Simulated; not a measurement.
## Ir(100) / 1 layer Ag(100) / Ir(100): resistance against film thickness

Aim: what a thin film of another metal adds to the resistance, first Ir(100) / 1 layer Ag(100) / Ir(100).

Calculated with an electronic-structure code; plane-wave DFT, LDA, PAW files; ballistic transport by layer matching (Landauer), zero bias; PAW set soft_1.

### Step 1. The structure

The cell holds 10 atoms: 9 Ir and 1 Ag. Its edges and angles: a = 2.715 Å, b = 2.715 Å, c = 19.592 Å, α = 90.0°, β = 90.0°, γ = 90.0°. It derives from Ir and Ag. Regions: lead, 9 atoms (9 Ir); films, 1 atom (1 Ag). The structure is stacked along c, and the current runs across the ab planes.

### Step 2. With 1 layer

The film is laid into the lead at the lead's in-plane lattice, and the cell closes on the lead's own image. The mesh across the current, 26×26, is finer than the density's, because channels open and close sharply across the zone. Energies from -1 to 1 eV in steps of 0.036 eV cover the slope of the Fermi function at 300 K, so the program can form a conductance.

Contents of input.yaml:

```yaml
crystal:
  lattice:
    - [2.7148657757, 0.0, 0.0]
    - [0.0, 2.7148657757, 0.0]
    - [0.0, 0.0, 19.5915066734]
  atoms:
    - { symbol: Ir, position: [0.0, 0.0, 0.0489931691] }
    - { symbol: Ir, position: [0.5, 0.5, 0.1469795074] }
    - { symbol: Ir, position: [0.0, 0.0, 0.2449658457] }
    - { symbol: Ir, position: [0.5, 0.5, 0.3429521839] }
    - { symbol: Ag, position: [0.0, 0.0, 0.4510068309] }
    - { symbol: Ir, position: [0.5, 0.5, 0.5590614778] }
    - { symbol: Ir, position: [0.0, 0.0, 0.6570478161] }
    - { symbol: Ir, position: [0.5, 0.5, 0.7550341543] }
    - { symbol: Ir, position: [0.0, 0.0, 0.8530204926] }
    - { symbol: Ir, position: [0.5, 0.5, 0.9510068309] }
kpoints:
  mp_grid: { grid: [14, 14, 2] }
hamiltonian:
  xc: lda
  pseudopotentials: { kind: paw, paw: { folder: soft_1 }, xc_functional: pbe }
scf:
  occupations: { method: fermi_dirac, width: 0.1 }
output:
  transmission: { leads: [[0, 1]], kmesh: [26, 26], e_range: [-1.0, 1.0], de: 0.036 }
  write_potential: true
  write_density: true
  volumetric_format: npy
  elf: true
```

On the command line:

```bash
dft run input.yaml --threads 4 --pin off --max-ram 8192MiB --backend cpu --events-out ev --progress --plain --runs-dir out
```

Numbers of over 12 decimals in the logs are rounded to 6 here.

Log:

```text
Engine: dft, x86_64-unknown-linux-gnu
Pseudopotentials: kind: paw
Pseudopotential: Ir, paw, valence charge 17, recommended cutoff 420 eV (normal), soft_1/Ir.paw
Pseudopotential: Ag, paw, valence charge 19, recommended cutoff 420 eV (normal), soft_1/Ag.paw
Functional definition: SPW92
  exchange = slater_x
  correlation = pw_c
Crystal: 10 atoms, lattice volume = 144.399 Å³
Basis set: ecut = 420 eV, 2869 PW (Γ)
Bands: 104, of which v1, the nominal top of the filled ones, is band 86 counted from 1 (85 counted from 0)
Symmetry: 16 space group operations
Space group: P4/mmm (ITA 123), of the structure as read, at distance tolerance 5.2e-5 Å
k-points: 72 of 392
Non-local potential: Ir, projectors of the file, l = 0: 3, l = 1: 2, l = 2: 2, l = 3: 1
Non-local potential: Ag, projectors of the file, l = 0: 3, l = 1: 2, l = 2: 2, l = 3: 1
PAW form: soft (Blöchl's): semilocal exchange-correlation on the pseudo side does not see the compensation charge
PAW frozen core: Ir, regenerated for the run's functional, and the local potential with it (the file was generated under x = pbe(κ = 0.804, μ = 0.219515), c = pbe(β = 0.066725))
PAW frozen core: Ag, regenerated for the run's functional, and the local potential with it (the file was generated under x = pbe(κ = 0.804, μ = 0.219515), c = pbe(β = 0.066725))
PAW one-centre angular grid: Ir, 590 points (default); XC on 64 Gauss nodes
PAW one-centre angular grid: Ag, 590 points (default); XC on 64 Gauss nodes
Initial density: superposition of atomic densities (chi_scale 0.1, normalization cell, long waves of neutral atoms (reshape's long-wave potential 3.48 eV rms, cloud 2.86 Å wide))
Initial wavefunctions: pseudopotential atomic-orbital guess
Functional: x = slater, c = lda
SCF iter   1: F=—  HF=-112439.786044 eV  |F-HF|=—  |Δ(HF+E_count)|=         —  Δρ=5.96e-2  dr2=1.28e1  ethr=3.10e-3  ⟨swp⟩=5.0  Hψ=23734  notcnv=0  defer=78
preconditioner: auto → Kerker (q_TF=auto, 2.809 Å⁻¹)  [metal: Δε(μ)=0.011 eV  Ē_g=7.660 eV  σ=0.100 eV  W_gap=0.03  n_scr=52 (ndim 8)  ℏωp=29.6 eV  f_vac=0.000  D(μ)=8.06/eV (n_scr^D=70)]
SCF iter   2: F=—  HF=-112438.737507 eV  |F-HF|=—  |Δ(HF+E_count)|=    1.05e0  Δρ=3.20e-2  dr2=4.49e0  ethr=3.10e-3  ⟨swp⟩=2.0  Hψ=9335  notcnv=0  defer=254
SCF iter   3: F=—  HF=-112438.309083 eV  |F-HF|=—  |Δ(HF+E_count)|=   4.28e-1  Δρ=4.07e-3  dr2=1.07e-1  ethr=2.61e-3  ⟨swp⟩=2.1  Hψ=8363  notcnv=0  defer=255
SCF iter   4: F=—  HF=-112438.302945 eV  |F-HF|=—  |Δ(HF+E_count)|=   6.14e-3  Δρ=1.47e-3  dr2=4.38e-2  ethr=6.20e-5  ⟨swp⟩=1.5  Hψ=9128  notcnv=0  defer=253
SCF iter   5: F=—  HF=-112438.301069 eV  |F-HF|=—  |Δ(HF+E_count)|=   1.88e-3  Δρ=6.01e-4  dr2=6.60e-3  ethr=2.55e-5  ⟨swp⟩=1.0  Hψ=7227  notcnv=0  defer=253
SCF iter   6: F=—  HF=-112438.300738 eV  |F-HF|=—  |Δ(HF+E_count)|=   3.31e-4  Δρ=2.46e-4  dr2=5.61e-4  ethr=3.84e-6  ⟨swp⟩=1.2  Hψ=7548  notcnv=0  defer=249
SCF iter   7: F=—  HF=-112438.300710 eV  |F-HF|=—  |Δ(HF+E_count)|=   2.78e-5  Δρ=8.00e-5  dr2=1.33e-4  ethr=3.26e-7  ⟨swp⟩=2.0  Hψ=9092  notcnv=0  defer=249
SCF iter   8: F=—  HF=-112438.300694 eV  |F-HF|=—  |Δ(HF+E_count)|=   1.65e-5  Δρ=3.01e-5  dr2=2.30e-5  ethr=7.71e-8  ⟨swp⟩=1.3  Hψ=7274  notcnv=0  defer=249
SCF iter   9: F=—  HF=-112438.300705 eV  |F-HF|=—  |Δ(HF+E_count)|=   1.13e-5  Δρ=6.83e-6  dr2=8.35e-7  ethr=1.33e-8  ⟨swp⟩=1.0  Hψ=7234  notcnv=0  defer=249
SCF iter  10: F=-112438.300705 eV  HF=-112438.300705 eV  |F-HF|=1.96e-8  |Δ(HF+E_count)|=   1.03e-8  Δρ=1.94e-6  dr2=2.19e-8  ethr=5.81e-11  ⟨swp⟩=7.6  Hψ=22321  notcnv=0
SCF 1 converged in 10 iterations: F = -112438.300705 eV  dr2 = 2.19e-8
  greatest PAW one-centre occupation: 1.001 electrons in one spin orbital (limit 2), on the Ag atom at site 4 (counted from 0), in its partial waves of l = 0
transmission: 379 of 3780 steps passed
transmission: 756 of 3780 steps passed
[...]
transmission: 3780 of 3780 steps passed
SCF converged after 10 iterations
Free energy (F): -112438.300705 eV
Harris-Foulkes:  -112438.300705 eV  (|F-HF|=1.96e-8)
Internal energy: -112437.993433 eV  (E = F + TS)
E sigma→0 (E₀):  -112438.147069 eV
Entropy (-TS):   -0.307272 eV (-30.727 meV/atom)
Fermi energy:    24.296309 eV
--- Per-component energies (eV) ---
  E_band       = -1056.956673
  E_kinetic    = 5331.777500
  E_local      = -12076.468566  (includes V_loc(G=0)·N_el)
  E_nonlocal   = 1810.025615
  E_hartree    = 4734.487823
  E_xc         = -2221.744426
  E_vxc        = -2513.005373  (∫ρ·V_xc dr)
  E_paw        = -84769.094245  (= ΣΔE_a)
  E_vpaw       = -3078.262035  (= ΣTr[D̂ρ^β])
  E_aug_tail   = 0.003380  (compensation charges beyond the density's cutoff)
  E_ewald      = -25251.410472
  E_core_change = 4.429956  (= ΣΔE_core)
  E_smearing   = -0.307272  (= −TS)
  E_closure    = 0.000000  (closes the sum)
  Σ components = -112438.300705   (vs F -112438.300705, Δ=0.00e0)
--- Band table (eV; the first three rows and the last of 72) ---
  k-point 0: bands = [... 82 lower, 23.5103, 23.5103, 23.6025, 23.7845, 23.9300, 24.0356, 24.3069, 24.5304, ... 14 higher]
  k-point 1: bands = [... 82 lower, 23.3540, 23.5989, 23.7044, 23.7044, 23.9355, 24.2990, 24.3296, 24.3296, ... 14 higher]
  k-point 2: bands = [... 82 lower, 23.2662, 23.3085, 23.3298, 23.6365, 23.8951, 23.9303, 24.1943, 24.3162, ... 14 higher]
  k-point 71: bands = [... 82 lower, 25.7742, 25.8199, 25.8242, 25.8248, 25.8256, 25.8270, 26.3352, 26.3359, ... 14 higher]
--- Transmission ---
  basis      : 69 plane waves across, 36 finite elements along
  points     : 105, standing for a mesh of 26 x 26
  filling    : by the input's occupations and mesh, since the crystals that have channels conduct as metals do. If one of these is a semiconductor, that mesh has misplaced its level
  energies   : 56 from -1.000000 to 0.980000 eV about the Fermi level, 0.036000 eV apart; the leads are filled to 0.000000 eV, and channels, transmission and decay are at 0.008000 eV
  crystal 0  : Ir1, at the sites [0, 1], period 1.9197 Å, over 17.28 Å; its Hamiltonian steps by up to 3.6 meV
    offset         : up to 0.0000 Å between an atom of the period and one for which it stands
    filled         : 19.4 meV under the level at which it is neutral
    channels       : 1.928994e0 a spin
    conductance    : 2.0059e15 S/m² at 300 K; may be off by some 0.0 % by where its bands' edges are placed, 5.8 % from the k-mesh, 0.9 % from the distance to neutral
    slowest decay  : 0.0183 /Å at (0.4615, 0.2692)
  junction   : crystal 0 to crystal 0, -0.70 to 16.97 Å
    transmission   : 7.595941e-1 a spin
    conductance    : 7.9154e14 S/m² at 300 K (8.1557e14 on every other point, 7.9013e14 on every other energy)
    error estimate : 0.2 % from the energy spacing and 0.3 % from band edges of the leads and from resonances (wavevectors taken as independent; lower de), 6.1 % from the k-mesh, 1.6 % from the steps of its leads' Hamiltonians or their offsets (lay more layers), 0.9 % from the distance to neutral
    resistance     : 7.6498e-4 Ω µm² beyond half of each lead's own
```

Run time: 1.9 min. Hardware: 4 threads of AMD EPYC 7B13 (Zen 3), shared host; peak memory 1.1 GiB.

Numbers from this step:

```yaml
free_energy: -112438.3007 eV
energy_at_zero_smearing: -112438.1471 eV
fermi_energy: 24.30 eV
cell_area: 7.370 Å²
step_of_the_lead_s_potential: 3.6 meV
ballistic_conductance_of_the_lead: 2.01e15 S/m²
estimated_errors_of_the_lead_s_conductance: 0, 5.8, 0.9 % (band edges, k-mesh, distance from neutral)
lead_conductance_per_cell: 1.908 G₀
conductance_of_the_junction: 7.92e14 S/m²
junction_conductance_per_cell: 0.7530 G₀
estimated_errors_of_the_junction_s_conductance: 0.2, 0.3, 6.1, 1.6, 0.9 % (energy step, band edges, k-mesh, leads' steps, distance from neutral)
area_resistance_that_the_stack_adds_contact_term_taken_off_spin_by_spin: 0.7650 fΩ m²
```

Per spin. The transmission, zone mean by energy, zero at the Fermi level:

| energy (eV) | transmission, zone mean |
| --- | --- |
| -1.000 | 0.683 |
| -0.892 | 0.642 |
| -0.820 | 0.630 |
| -0.712 | 0.558 |
| -0.640 | 0.576 |
| -0.532 | 0.613 |
| -0.424 | 0.609 |
| -0.352 | 0.652 |
| -0.244 | 0.718 |
| -0.136 | 0.749 |
| -0.100 | 0.751 |
| -0.064 | 0.713 |
| 0.008 | 0.760 |
| 0.044 | 0.777 |
| 0.116 | 0.802 |
| 0.224 | 0.768 |
| 0.332 | 0.781 |
| 0.368 | 0.796 |
| 0.404 | 0.792 |
| 0.512 | 0.773 |
| 0.620 | 0.74 |
| 0.692 | 0.744 |
| 0.728 | 0.757 |
| 0.800 | 0.713 |
| 0.872 | 0.682 |
| 0.980 | 0.617 |

Per spin. Open channels, zone mean, lead against energy, zero at the Fermi level:

| energy (eV) | open channels, zone mean, lead |
| --- | --- |
| -1.000 | 1.86 |
| -0.892 | 1.85 |
| -0.820 | 1.77 |
| -0.712 | 1.76 |
| -0.640 | 1.74 |
| -0.532 | 1.80 |
| -0.424 | 1.88 |
| -0.352 | 1.88 |
| -0.244 | 1.90 |
| -0.136 | 1.80 |
| -0.064 | 1.84 |
| 0.008 | 1.93 |
| 0.044 | 1.95 |
| 0.116 | 2.05 |
| 0.224 | 2.05 |
| 0.332 | 2.18 |
| 0.404 | 2.27 |
| 0.512 | 2.27 |
| 0.620 | 2.25 |
| 0.692 | 2.37 |
| 0.800 | 2.33 |
| 0.872 | 2.30 |
| 0.980 | 1.84 |

Transmission over k1 and k2. At 0.0080 eV from the Fermi level.

Values, 12 rows by 16 columns, each cell a mean:
```
1.21 0.97 1.10 0.69 0.57 0.91 0.80 0.33 0.15 0.50 0.93 0.78 0.49 0.92 1.07 1.02
1.53 0.89 0.24 0.29 0.39 0.69 0.51 0.57 0.61 0.50 0.56 0.63 0.34 0.20 0.45 1.18
0.43 0.65 0.37 0.32 0.83 1.01 0.94 0.94 0.95 0.93 0.95 0.97 0.75 0.09 0.63 0.51
0.76 0.85 0.61 0.81 1.08 1.04 1.03 1.09 1.13 1.08 1.02 1.06 1.05 0.60 0.75 0.83
0.71 0.77 0.44 0.80 1.02 1.04 0.67 0.72 0.72 0.72 0.78 1.06 0.98 0.46 0.73 0.73
0.18 0.20 0.56 0.84 1.10 1.08 0.71 1.00 1.17 0.84 0.70 1.26 1.00 0.81 0.31 0.19
0.37 0.43 0.50 0.81 1.06 1.06 0.72 0.83 0.97 0.75 0.76 1.18 0.99 0.62 0.51 0.39
0.92 0.92 0.55 0.86 1.02 1.02 0.79 0.83 0.80 0.85 0.87 1.03 1.00 0.59 0.79 0.92
0.36 0.70 0.51 0.59 1.12 1.06 1.03 1.13 1.19 1.09 1.02 1.09 1.06 0.33 0.69 0.59
1.10 0.73 0.27 0.15 0.38 0.83 0.62 0.76 0.86 0.66 0.68 0.72 0.31 0.05 0.52 0.82
1.31 0.97 0.50 0.60 0.66 0.80 0.75 0.44 0.27 0.56 0.80 0.76 0.63 0.50 0.70 1.09
1.39 1.11 1.51 0.84 0.26 0.94 0.77 0.30 0.15 0.46 0.93 0.69 0.21 1.36 1.33 1.19
```
Columns: k1 (b1) from -0.5 to 0.462; rows upwards: k2 (b2) from -0.5 to 0.462.

Open channels over k1 and k2. At 0.0080 eV from the Fermi level.

Ten even steps from '_' (0.00) to '@' (4.00):
```
@@@@##++++::__::::++++++++++++++++++::::__::++++##@@
@@####++::::::::::::++++++++++++++::::::::::::++####
++++++::::##########::++++++++++::##########::::++++
++++::::::::::::::::::::++@@++::::::::::::::::::::++
++::::##::::::::++++++++++++++++++++++::::::::##::::
____::##::::++++++++++++++++++++++++++++++::::##::__
__::::##::::++++++++++++++++++++++++++++++::::##::::
++::::##::++++++++++++++++++++++++++++++++++::##::::
++++::##::++++++++++++++######++++++++++++++::##::++
++++++::::++++++++++++##########++++++++++++::::++++
++++++++::++++++++++######@@######++++++++++::++++++
++++++++++++++++++######@@@@@@######++++++++++++++++
++++++++@@++++++++####@@@@@@@@@@####++++++++@@++++++
++++++++++++++++++######@@@@@@######++++++++++++++++
++++++++::++++++++++######@@######++++++++++::++++++
++++++::::++++++++++++##########++++++++++++::::++++
++++::##::++++++++++++++######++++++++++++++::##::++
++::::##::++++++++++++++++++++++++++++++++++::##::::
__::::##::::++++++++++++++++++++++++++++++::::##::::
____::##::::++++++++++++++++++++++++++++++::::##::__
++::::##::::::::++++++++++++++++++++++::::::::##::::
++++::::::::::::::::::::++@@++::::::::::::::::::::++
++++++::::##########::++++++++++::##########::::++++
@@####++::::::::::::++++++++++++++::::::::::::++####
@@@@##++++::__::::++++++++++++++++++::::__::++++##@@
@@@@@@++++++____++++++++++++++++++++++____++++++@@@@
```
Columns: k1 (b1) from -0.5 to 0.462; rows upwards: k2 (b2) from -0.5 to 0.462.

Electrostatic potential energy in the ca plane at fractional y = 0.000, with atoms of Ir and Ag within 0.2 Å of it. With pseudopotentials it is smooth inside the atoms' cores, unlike the true potential.

Ten even steps from '0' (-50 eV) to '9' (27 eV), each cell a mean:
```
62002799998400048999996676689999951003899998
84225899999632379999997666799999974236999999
98778999999877799999999878999999997778999999
99999999999999999999999999999999999999999999
99889999999988899999999989999999998889999999
86446999999754589999998666899999985457999999
73003899998510159999997666699999962014899998
61001799998300048999996687689999940002899997
```
Columns run along c (16.0 Å, from fractional 0.00 to 0.82 of the cell; values clipped at the 3rd and 97th percentile), rows up along a (2.7 Å). Atoms in or near the plane, at fractional coordinates: Ir at (0.05, 0.00), Ir at (0.24, 0.00), Ag at (0.45, 0.00), Ir at (0.66, 0.00).

ELF in the ca plane at fractional y = 0.000, with atoms of Ir and Ag within 0.2 Å of it. It is the smooth field of the valence electrons, not physical close to the nuclei.

Ten even steps from '0' (0.15) to '9' (0.81), each cell a mean:
```
36556310012565651100003686300000146565210012
24553111111245421111101344201111124553111111
11321122222123212222210121012222212321222222
22222222222222222223320000012322222222222222
21221222222122212223210010012322211221222222
12442121122234312212101233101211213442121121
35665210011456541100002565300001135664210012
46456310002664652000003797410000156456210012
```
Columns run along c (16.0 Å, from fractional 0.00 to 0.82 of the cell), rows up along a (2.7 Å). Atoms in or near the plane, at fractional coordinates: Ir at (0.05, 0.00), Ir at (0.24, 0.00), Ag at (0.45, 0.00), Ir at (0.66, 0.00).

Valence density in the ca plane at fractional y = 0.000, with atoms of Ir and Ag within 0.2 Å of it. It is the smooth field of the valence electrons, not physical close to the nuclei.

Ten steps, logarithmic in the rise over the least value, from '0' (0 e/Å³) to '9' (20 e/Å³), each cell a mean:
```
46876310002578752000015898520000147876210012
25664210011366531100013676310001135664210012
12332111111233321111001233100111113332111111
11211111111112111111100111001111111211111111
12221111111122211111100121101111112221111111
24553211111345421111002455210011124553111111
36776310002477742000014787510000146775210012
47887310002678752000015899620000257886310013
```
Columns run along c (16.0 Å, from fractional 0.00 to 0.82 of the cell), rows up along a (2.7 Å). Atoms in or near the plane, at fractional coordinates: Ir at (0.05, 0.00), Ir at (0.24, 0.00), Ag at (0.45, 0.00), Ir at (0.66, 0.00).

The lead's potential steps by 3.6 meV from period to period, small in itself. The program estimates the junction's conductance to 6.1 % from the k-mesh, 0.9 % from the leads' distance from neutral and 1.6 % from their steps.

By hand: 1/G − 1/G_lead = 1/0.7915 − 1/2.006 = 0.765 fΩ m² with G in 10¹⁵ S/m².

### Step 3. With 3 layers, k-mesh 14×14×1, film layers 3

The stack now holds 3 film layers; the k-mesh follows the cell, and the energies span -0.27 to 0.27 eV.

System of this step: Ir(100) / 3 layers Ag(100) / Ir(100). The cell holds 12 atoms: 9 Ir and 3 Ag. Its edges and angles: a = 2.715 Å, b = 2.715 Å, c = 24.220 Å, α = 90.0°, β = 90.0°, γ = 90.0°. It derives from Ir and Ag. Regions: lead, 9 atoms (9 Ir); films, 3 atoms (3 Ag). The structure is stacked along c, and the current runs across the ab planes.

Contents of input.yaml:

```yaml
crystal:
  lattice:
    - [2.7148657757, 0.0, 0.0]
    - [0.0, 2.7148657757, 0.0]
    - [0.0, 0.0, 24.2199200202]
  atoms:
    - { symbol: Ir, position: [0.0, 0.0, 0.0396306016] }
    - { symbol: Ir, position: [0.5, 0.5, 0.1188918047] }
    - { symbol: Ir, position: [0.0, 0.0, 0.1981530078] }
    - { symbol: Ir, position: [0.5, 0.5, 0.2774142109] }
    - { symbol: Ag, position: [0.0, 0.0, 0.3648196744] }
    - { symbol: Ag, position: [0.5, 0.5, 0.4603693984] }
    - { symbol: Ag, position: [0.0, 0.0, 0.5559191225] }
    - { symbol: Ir, position: [0.5, 0.5, 0.643324586] }
    - { symbol: Ir, position: [0.0, 0.0, 0.7225857891] }
    - { symbol: Ir, position: [0.5, 0.5, 0.8018469922] }
    - { symbol: Ir, position: [0.0, 0.0, 0.8811081953] }
    - { symbol: Ir, position: [0.5, 0.5, 0.9603693984] }
kpoints:
  mp_grid: { grid: [14, 14, 1] }
hamiltonian:
  xc: lda
  pseudopotentials: { kind: paw, paw: { folder: soft_1 }, xc_functional: pbe }
scf:
  occupations: { method: fermi_dirac, width: 0.1 }
output:
  transmission:
    leads: [[0, 1]]
    kmesh: [26, 26]
    e_range: [-0.27, 0.27]
    de: 0.036
  write_potential: true
  write_density: true
  volumetric_format: npy
```

Log:

```text
[...]
Crystal: 12 atoms, lattice volume = 178.513 Å³
Basis set: ecut = 420 eV, 3565 PW (Γ)
Bands: 126, of which v1, the nominal top of the filled ones, is band 105 counted from 1 (104 counted from 0)
Symmetry: 16 space group operations
[...]
k-points: 36 of 196
[...]
--- Transmission ---
  basis      : 69 plane waves across, 41 finite elements along
  points     : 105, standing for a mesh of 26 x 26
[...]
filled         : 13.0 meV under the level at which it is neutral
    channels       : 1.911243e0 a spin
[...]
slowest decay  : 0.0156 /Å at (0.4615, 0.2692)
  junction   : crystal 0 to crystal 0, -0.70 to 21.60 Å
    transmission   : 4.508767e-1 a spin
[...]
resistance     : 1.5946e-3 Ω µm² beyond half of each lead's own
[key lines of the parts left out:]
SCF converged after 10 iterations
Free energy (F): -127354.560413 eV
Fermi energy:    22.851266 eV
```

Wall time 58 s (4 threads); peak memory 1.1 GiB; 3.5 min of CPU time.

Numbers from this step:

```
free energy                                                                : -127354.5604 eV
energy at zero smearing                                                    : -127354.3996 eV
Fermi energy                                                               : 22.85 eV
step of the lead's potential                                               : 6.5 meV
estimated errors of the lead's conductance                                 : 0, 5.9, 0.6 % (band edges, k-mesh, distance from neutral)
lead conductance per cell                                                  : 1.914 G₀
conductance of the junction                                                : 4.78e14 S/m²
junction conductance per cell                                              : 0.4548 G₀
estimated errors of the junction's conductance                             : 0.2, 0, 9.4, 3.6, 0.4 % (energy step, band edges, k-mesh, leads' steps, distance from neutral)
area resistance that the stack adds (contact term taken off, spin by spin) : 1.595 fΩ m²
```

Per spin. Transmission, zone mean against energy, zero at the Fermi level:

| energy (eV) | transmission, zone mean |
| --- | --- |
| -0.270 | 0.425 |
| -0.234 | 0.445 |
| -0.198 | 0.450 |
| -0.162 | 0.467 |
| -0.126 | 0.451 |
| -0.090 | 0.451 |
| -0.054 | 0.449 |
| -0.018 | 0.449 |
| 0.018 | 0.451 |
| 0.054 | 0.460 |
| 0.090 | 0.469 |
| 0.126 | 0.498 |
| 0.162 | 0.493 |
| 0.198 | 0.505 |
| 0.234 | 0.524 |
| 0.270 | 0.538 |

The conductance of the junction is 4.8e14 S/m², 40 % under the 7.9e14 S/m² of the last finished run.

(Part 1 of 2 ends here.)

[Logs are printed without paths, hosts, clocks, repeated set-up lines and the standing remarks that a program may print on its own settings, such as how far it seeks lower states.]

[Hosts, paths, dates, database ids (printed as entryN), source tags and the programs' standing remarks are cut or masked in the printed files.]
